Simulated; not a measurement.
cyanogen (C₂N₂), singlet, geometry from GFN2-xTB; R2SCAN/6-31G**.

The input:
Input for the program:
```yaml
crystal:
  periodic: [false, false, false]
  atoms:
    - {symbol: N, position_ang: [-0.00000000, -0.00000000, -1.83510915]}
    - {symbol: C, position_ang: [-0.00000000, -0.00000000, -0.68909940]}
    - {symbol: C, position_ang: [0.00000000, 0.00000000, 0.68909940]}
    - {symbol: N, position_ang: [0.00000000, 0.00000000, 1.83510915]}
basis:
  gaussian:
    orbitals: 6-31G__.json
    final_grid: {core_spheres: 6, valence_spheres: 12, degree: 29}
hamiltonian:
  xc: r2scan
```
The basis file holds 6-31G** in the JSON format of the Basis Set Exchange.

It wrote (shortened):

```
Functional definition: r2SCAN
670 factors; their error is unknown
mean field evaluation 1: about -5044.4181 eV, gradient 4.8e1 eV
mean field evaluation 2: about -5026.8830 eV, gradient 1.0e2 eV
mean field evaluation 4: about -5048.9812 eV, gradient 1.6e0 eV
mean field evaluation 8: about -5048.9965 eV, gradient 4.9e-2 eV
mean field evaluation 16: about -5048.9636 eV, gradient 2.5e-5 eV
mean field -5048.96364293 eV, -185.5459915674 hartree, gradient 1.6e-5 eV, S^2 0.000000; 0 other end points of the search recorded, 0 dependent functions left out
reference -5048.96364687 eV, -185.5459917121 hartree; 13, 13 occupied and 47, 47 virtual orbitals, 670 factors
Total energy: -5048.96364687 eV, -185.5459917121 hartree
```
